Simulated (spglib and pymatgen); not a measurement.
**Ba2CrMoO6: one structure**

```cif
data_Ba4Cr2Mo2O12
_chemical_formula_sum 'Ba4 Cr2 Mo2 O12'
_space_group_name_H-M_alt 'I4/mmm'
_space_group_IT_number 139
_space_group_name_Hall '-I 4 2'
_cell_length_a 5.81007
_cell_length_b 5.81007
_cell_length_c 8.00569
_cell_angle_alpha 90.000
_cell_angle_beta 90.000
_cell_angle_gamma 90.000
loop_
_atom_site_label
_atom_site_type_symbol
_atom_site_symmetry_multiplicity
_atom_site_Wyckoff_symbol
_atom_site_fract_x
_atom_site_fract_y
_atom_site_fract_z
_atom_site_occupancy
Ba1 Ba 4 d 0.00000 0.50000 0.25000 1
Cr1 Cr 2 b 0.00000 0.00000 0.50000 1
Mo1 Mo 2 a 0.00000 0.00000 0.00000 1
O1 O 4 e 0.00000 0.00000 0.24380 1
O2 O 8 h 0.24995 0.24995 0.00000 1
```

List the strongest reflections for Cu Kα radiation (λ = 1.54184 Å).

Simulated powder pattern, Cu Kα, λ = 1.54184 Å (kinematic, ideal powder, no thermal factors, no anomalous dispersion; the 30 strongest lines at most, above 1 %, up to 2θ = 90°):

```tsv
2θ (°)	d (Å)	I/Imax (%)	hkl
18.87	4.702	4.8	(101)
21.63	4.108	4.4	(110)
22.21	4.003	2.1	(002)
30.78	2.905	52	(200)
31.20	2.867	100	(112)
36.35	2.471	1.9	(211)
38.28	2.351	17	(202)
44.09	2.054	34	(220)
45.31	2.001	15	(004)
49.62	1.837	1.3	(310)
49.90	1.828	1.3	(222)
50.74	1.799	1.3	(114)
54.99	1.670	40	(312)
55.78	1.648	19	(204)
64.11	1.453	10	(400)
65.07	1.434	19	(224)
69.44	1.353	1.2	(314)
72.80	1.299	8.6	(420)
73.02	1.296	8.6	(332)
74.82	1.269	8.1	(116)
77.20	1.236	3.6	(422)
78.96	1.213	1.7	(206)
81.96	1.176	9.7	(404)
89.41	1.096	11	(512)
```

Structure: Materials Project mp-1079901, relaxed with DFT. Analysis: spglib and pymatgen, 0.01 Å.
